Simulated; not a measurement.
Input:

Input for the program:
```yaml
crystal:
  periodic: [false, false, false]
  atoms:
    - {symbol: Al, position_ang: [0.00000000, 0.00000000, 0.00000000]}
    - {symbol: Cl, position_ang: [0.00000000, 0.00000000, 2.00327036]}
    - {symbol: Cl, position_ang: [-0.00000000, -0.00000000, -2.00327036]}
basis:
  gaussian:
    orbitals: def2-TZVPD
hamiltonian:
  xc: {name: r2SCANh}
total_charge: 1
output: {forces: true}
```

Task: Predict the final energy.

Result: -1162.58645 Eh (r2SCANh/def2-TZVPD). The basis has 135 functions.

It need not be the lowest isomer of its formula.
